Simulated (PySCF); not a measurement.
Gas-phase reaction: H3SiNH2 + SiH2ClNH2 = SiH2(NH2)2 + SiH3Cl

Energies from PySCF, thermal terms from the rigid-rotor harmonic-oscillator model, ideal gas at 1 bar. † marks an energy on the PBE0/def2-TZVP geometry and frequencies; other levels use their own. MP2 and CCSD(T) freeze the core. 6-31G* has spherical d functions here. All species are closed-shell singlets. B3LYP is the form with VWN-RPA correlation. No R ln 2 is added for the mirror-image form of SiH2(NH2)2. H3SiNH2, SiH2ClNH2, SiH2(NH2)2: computed as isolated molecules; such fragments, hydroxides, amides, oligomers or adducts are transient or little studied in the gas. MP2 isn't extrapolated to the basis-set limit; its ΔH°(298 K) is 4.4 kJ in def2-SVP and 0.4 kJ in def2-TZVPP. CCSD(T) isn't extrapolated to the basis-set limit; its ΔH°(298 K) is 3.9 kJ in def2-SVP and -0.0 kJ in def2-TZVPP. The harmonic model lacks anharmonicity and excited electronic states, which grow with temperature; levels with a mode under 35 cm⁻¹ are left out. Internal rotation in H3SiNH2, SiH2ClNH2, SiH2(NH2)2 is treated as a harmonic vibration of one conformer, which makes the entropy rough.

ΔH° and ΔS° at 298 K: B3LYP/def2-TZVP† 1 kJ, -18 J/K; CCSD(T)/def2-TZVPP† 0 kJ, -18 J/K; HF/6-31G* 2 kJ, -18 J/K; HF/def2-TZVP† -1 kJ, -18 J/K; MP2/def2-SVP† 4 kJ, -18 J/K; MP2/def2-TZVPP† 0 kJ, -18 J/K.

Task: With the heat capacities included, give log10 K (1 bar) at 500, 800, 1200, 1800, 2000 K from B3LYP/def2-TZVP†, CCSD(T)/def2-TZVPP†, HF/6-31G*, HF/def2-TZVP†, MP2/def2-SVP†, MP2/def2-TZVPP†.

Result: 
| T (K) | B3LYP/def2-TZVP† | CCSD(T)/def2-TZVPP† | HF/6-31G* | HF/def2-TZVP† | MP2/def2-SVP† | MP2/def2-TZVPP† |
|---|---|---|---|---|---|---|
| 500 | -1.0 | -0.9 | -1.2 | -0.9 | -1.4 | -1.0 |
| 800 | -1.0 | -0.9 | -1.1 | -0.9 | -1.2 | -1.0 |
| 1200 | -1.0 | -0.9 | -1.1 | -0.9 | -1.1 | -0.9 |
| 1800 | -0.9 | -0.9 | -1.0 | -0.9 | -1.1 | -0.9 |
| 2000 | -0.9 | -0.9 | -1.0 | -0.9 | -1.0 | -0.9 |
